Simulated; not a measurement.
Unnamed-code run on Ti3AlN2 (P1, 12 atoms in the cell): self-consistent single point.

Method: PBE (plane waves, PAW; the unnamed code).

```xyz
12
Lattice="2.9474 0.0000 0.0000 -1.4737 2.5525 0.0000 0.0000 0.0000 16.9810" Properties=species:S:1:pos:R:3 pbc="T T T"
Ti     0.0252     0.0189     0.0261
Ti     0.0095    -0.0112     8.4905
Ti    -0.0207     1.6860     2.2734
Ti     1.4872     0.8299    10.7689
Ti     1.4321     0.8660    14.6960
Ti     0.0317     1.7107     6.1872
Al    -0.0211    -0.0083     4.2481
Al    -0.0097    -0.0083    12.7549
N     -0.0169     1.7060     9.7300
N      1.4816     0.8702     1.2130
N      1.4999     0.8726     7.2376
N     -0.0039     1.6776    15.7696
```

Reference input (self-consistent single point, DFT, PBE, plane waves, default PAW files): basis.ecutwfc = 420 eV; kpoints.mp_grid.grid = 7 7 2; hamiltonian.xc = pbe; hamiltonian.pseudopotentials = {kind: paw} (the program's default PAW files); scf.occupations.method = gaussian; scf.occupations.width = 0.272 eV. This run's input differs from it in these lines:

Input for the unnamed code:
```diff
@@ -22,3 +22,3 @@
 kpoints:
-  mp_grid: { grid: [7, 7, 2] }
+  mp_grid: { grid: [14, 14, 3] }
 hamiltonian:
```

Output (repeated stretches shortened):

```
SCF iter   1: F=—  HF=-17623.627471 eV  |F-HF|=—  |Δ(HF+E_count)|=         —  Δρ=6.18e-3  dr2=3.93e-1  ethr=1.77e-3  ⟨swp⟩=4.2  Hψ=67387  notcnv=0
all-band conjugate gradients solve this SCF's bands
preconditioner: auto → Kerker (q_TF=auto, 2.610 Å⁻¹)
SCF iter   2: F=—  HF=-17623.608083 eV  |F-HF|=—  |Δ(HF+E_count)|=   1.94e-2  Δρ=3.67e-3  dr2=1.79e-1  ethr=4.01e-4  ⟨swp⟩=1.0  Hψ=21016  notcnv=0
   [... lines left out ...]
SCF iter   5: F=—  HF=-17623.592099 eV  |F-HF|=—  |Δ(HF+E_count)|=   7.01e-5  Δρ=1.03e-4  dr2=3.15e-5  ethr=5.49e-7  ⟨swp⟩=2.0  Hψ=23495  notcnv=0
SCF iter   6: F=—  HF=-17623.591924 eV  |F-HF|=—  |Δ(HF+E_count)|=   1.76e-4  Δρ=2.93e-5  dr2=1.76e-6  ethr=3.21e-8  ⟨swp⟩=2.0  Hψ=23016  notcnv=0
SCF iter   7: F=—  HF=-17623.591923 eV  |F-HF|=—  |Δ(HF+E_count)|=   1.15e-7  Δρ=6.87e-6  dr2=2.07e-7  ethr=1.80e-9  ⟨swp⟩=2.4  Hψ=26675  notcnv=0
SCF iter   8: F=-17623.591923 eV  HF=-17623.591923 eV  |F-HF|=3.24e-8  |Δ(HF+E_count)|=   1.71e-8  Δρ=2.50e-6  dr2=3.40e-8  ethr=1.02e-10  ⟨swp⟩=10.1  Hψ=65825  notcnv=0
SCF 1 converged in 8 iterations: F = -17623.591923 eV  dr2 = 3.40e-8
Free energy (F): -17623.591923 eV
Internal energy: -17623.419061 eV  (E = F + TS)
E sigma→0 (E₀):  -17623.505492 eV
Entropy (-TS):   -0.172862 eV (-14.405 meV/atom)
Fermi energy:    15.888011 eV
--- Forces (eV/Å), atoms counted from 1 ---
  atom   1  Ti    -0.35442571    -0.31139390    -0.62104826
  atom   2  Ti    -0.07035180     0.34720820    -0.20946185
  atom   3  Ti     0.35402353     0.33102506     0.02641580
  atom   4  Ti    -0.35139198     0.28420161     0.03210207
  atom   5  Ti     0.45934079    -0.35764854     0.72183819
  atom   6  Ti    -0.23384247     0.06251681     0.61393704
  atom   7  Al     0.16711288     0.06333835    -0.36906785
  atom   8  Al    -0.02613572     0.02141689    -0.36477750
   [... lines left out ...]
  atom  12  N     -0.14609016     0.64974228     0.65947762
--- Stress (GPa, compression-positive) ---
       22.168902       0.228878       0.072847
        0.228878      21.915478       0.132073
        0.072847       0.132074      38.613681
  P = ⅓ Tr σ = 27.5660 GPa (275.660 kbar)
  The stress holds the Pulay correction. Without it, at fixed plane waves, as pw.x and ABINIT print it: P = 27.2555 GPa
```

The run converged in 8 iterations. Against the reference run the free energy rises by 2.1 meV/atom, the pressure stays near 27.57 GPa while the zz stress (positive for compression) goes from 38.93 to 38.61 GPa and the largest force goes from 1.269 to 1.252 eV/Å.

The starting cell was generated: these elements placed on a structure prototype, without a prior relaxation; it need not be a known phase or ordering of this composition. Its atoms were displaced at random. Spin polarisation is off, so a magnetic state, if there is one, cannot be reached. With a pressure of about 28 GPa the cell is away from its equilibrium volume at this level. Forces in this geometry exceed 1 eV/Å. The unnamed code's pressure includes its estimate of the finite-basis (Pulay) stress.

Cost on one core of a shared machine: roughly 2 min.
